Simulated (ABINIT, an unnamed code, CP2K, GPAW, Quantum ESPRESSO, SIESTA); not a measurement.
## Code comparison for Li₂Se (Fm-3m, 3 atoms in the cell)

Relaxation of cell and atoms.

```yaml
crystal:
  lattice:
    - [0.00000, 2.97605, 2.97605]
    - [2.97605, 0.00000, 2.97605]
    - [2.97605, 2.97605, 0.00000]
  atoms:
    - { symbol: Li, position: [0.75000, 0.75000, 0.75000] }
    - { symbol: Li, position: [0.25000, 0.25000, 0.25000] }
    - { symbol: Se, position: [0.00000, 0.00000, 0.00000] }
```

Shared settings, as the unnamed code writes them: kpoints.mp_grid.grid = 7 7 7; scf.occupations.method = fermi_dirac; scf.occupations.width = 0.01 eV. Potentials and cutoffs stand in the table.

```
code                                                                                                                                model  final volume (Å³/atom)  gap on the mesh (eV)       cutoff
----------------  -----------------------------------------------------------------------------------------------------------------------  ----------------------  --------------------  -----------
ABINIT                                                           PBE, norm-conserving pseudopotentials (PseudoDojo nc-sr-05 PBE standard)                   18.05                 3.115        86 Ry
CP2K                                                              PBE, GPW, DZVP-MOLOPT-SR-GTH basis, GTH-PBE potentials (GTH_POTENTIALS)                   18.27                 3.317  grid 400 Ry
unnamed                                                                                                            PBE, default PAW files                   18.06                 3.115      default
Quantum ESPRESSO                                                                           PBE, GBRV 1.5 ultrasoft (PBE) pseudopotentials                   18.06                 3.109        40 Ry
GPAW                                                                                         PBE, GPAW PAW datasets PBE (gpaw-data 1.0.1)                   18.22                 3.114       600 eV
SIESTA            GGA PBE, numerical atomic orbitals DZP, PseudoDojo PBE standard norm-conserving potentials (rewritten from UPF to PSML)                   18.48                 3.329  grid 400 Ry
```

Gaps are read on the mesh.

The spread over the programs that give each value: final volume within 0.43 Å³/atom; gap on the mesh within 0.220 eV.

CP2K and SIESTA use small atom-centred bases, whose incompleteness enters pressures, forces and empty levels differently from a plane-wave cutoff. The programs treat the finite-basis stress differently while the cell relaxes: the unnamed code adds an estimate of it, ABINIT smooths its cutoff (ecutsm).

The starting cell comes from a database of computed structures (which also holds hypothetical and non-ambient phases and stackings), without a prior relaxation at this level.

Keys are those of the unnamed code.
